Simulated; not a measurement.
Reaction (SMILES): O(B(C)C)C -> [CH2]B(C)OC + H atom (the C-H bond breaks)

Wanted: bond dissociation energy (electronic), in kcal/mol. Terms: dispersion terms only where a functional's name holds one; open shells spin-unrestricted; frozen cores in correlated levels; non-relativistic; spin-orbit terms left out; 6-31G* and kin with 6d, 5d where marked. Basis-set limits of correlation are two-point, X^-3; Hartree-Fock from the larger set. Ab initio and DFT rows: single points at B3LYP-D3(BJ) geometries.

```json
[
 {"species": "COB(C)C", "coefficient": "-1", "E at PBE/6-31G*, Eh": "-219.55763", "E at B3LYP/def2-TZVPD, Eh": "-219.96694"},
 {"species": "[CH2]B(C)OC", "coefficient": "+1", "E at PBE/6-31G*, Eh": "-218.89910", "E at B3LYP/def2-TZVPD, Eh": "-219.30366"},
 {"species": "H atom", "coefficient": "+1", "E at PBE/6-31G*, Eh": "-0.49743", "E at B3LYP/def2-TZVPD, Eh": "-0.50215"}
]
```

Coupled cluster is a level with limits of its own, used here on species with T1 under 0.025 (0.045 for open shells) and stable references: CCSD(T)/CBS(cc-pVTZ,cc-pVQZ). Value to compare with, CCSD(T)/CBS(cc-pVTZ,cc-pVQZ): 104.2 kcal/mol. 1 Eh = 627.5095 kcal/mol.

Task: Compute it at each level from the table, and compare with CCSD(T)/CBS(cc-pVTZ,cc-pVQZ).

Result: 
- PBE/6-31G*: the sum of coefficient times E is 0.16110 Eh, or 101.09 kcal/mol. Result: 101.1 kcal/mol. Its difference against CCSD(T)/CBS(cc-pVTZ,cc-pVQZ) is -3.1 kcal/mol.
- B3LYP/def2-TZVPD: the sum of coefficient times E is 0.16113 Eh, or 101.11 kcal/mol. Result: 101.1 kcal/mol. Its difference against CCSD(T)/CBS(cc-pVTZ,cc-pVQZ) is -3.1 kcal/mol.
